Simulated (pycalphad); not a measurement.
# Effect of Al content in Li-Al

All values are pycalphad results on the COST 507 light-alloy database (1999) (1 atm), not direct measurements. The data set is of 1999 and partly superseded. Amounts are mole fractions of atoms.

```csv
alloy,liquidus (K),first solid,solidus (K),phases at 475 K
Li-16.5Al (at.%),722,AL2LI3,448,"AL4LI9 0.51, liquid 0.49"
Li-33Al (at.%),(withheld),ALLI,(withheld),(withheld)
Li-49.5Al (at.%),978,ALLI,975,ALLI 1.00
Li-66Al (at.%),928,ALLI,869,"ALLI 0.71, fcc 0.29"
```

Task: Complete the blanks.

Result: 
- Li-33Al (at.%), liquidus (K): 909
- Li-33Al (at.%), solidus (K): 608
- Li-33Al (at.%), phases at 475 K: AL4LI9 0.76, AL2LI3 0.24

Database names, with the compositions (at.%) that they take in these runs: AL2LI3: Li 60 Al 40; AL4LI9: Li 69 Al 31; ALLI: Li 46-55 Al 45-54.
